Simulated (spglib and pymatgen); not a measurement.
```xyz
12
Lattice="7.8529 0.0000 0.0000 0.0000 4.7417 0.0000 0.0000 0.0000 7.2187" Properties=species:S:1:pos:R:3 pbc="T T T"
La     3.6484     1.1854     5.8799
La     4.2044     3.5563     1.3388
La     0.2780     3.5563     2.2706
La     7.5749     1.1854     4.9481
Ni     2.5778     3.5563     4.1438
Ni     5.2751     1.1854     3.0749
Ni     1.3487     1.1854     0.5345
Ni     6.5042     3.5563     6.6842
Sn     5.3251     3.5563     4.3609
Sn     2.5278     1.1854     2.8578
Sn     6.4542     1.1854     0.7515
Sn     1.3987     3.5563     6.4672
```

Problem. Determine the space group and list the independent atoms.

Solution. Orthorhombic, point group mmm, Pearson symbol oP12; the primitive cell holds 12 atoms. Sites, in one of the equivalent choices of origin:

Space group Pnma (No. 62); a = 7.8529 Å, b = 4.7417 Å, c = 7.2187 Å, α = β = γ = 90.00°

```json
[
 {"atom": "La", "site": "4c", "symmetry": ".m.", "x": "0.0354", "y": "0.7500", "z": "0.3145"},
 {"atom": "Ni", "site": "4c", "symmetry": ".m.", "x": "0.1717", "y": "0.2500", "z": "0.0740"},
 {"atom": "Sn", "site": "4c", "symmetry": ".m.", "x": "0.3219", "y": "0.2500", "z": "0.3959"}
]
```

Structure: Materials Project mp-12613, relaxed with DFT. Worked out with spglib and pymatgen to 0.01 Å.
